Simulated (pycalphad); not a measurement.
Source of the numbers: pycalphad with the COST 507 light-alloy database (1999); pressure 1 atm. No gas phase is included, though pure Ti would boil below 3625 K. The data set is of 1999 and partly superseded. Amounts are mole fractions of atoms.

Give the equilibrium state of W-1.98Ti (at.%) at 3625 K.


```
T = 3625.00 K, P = 101325 Pa, N = 1 mol of atoms
G = -278038 J/mol, H = 124889 J/mol, S = 111.15 J/(mol K)  (SER reference)
chemical potentials (J/mol): W -276066, Ti -375666
phase             fraction       x(W)      x(Ti)
BCC_A2              0.7786     0.9878     0.0122
LIQUID              0.2214     0.9534     0.0466
```

BCC_A2 is bcc.
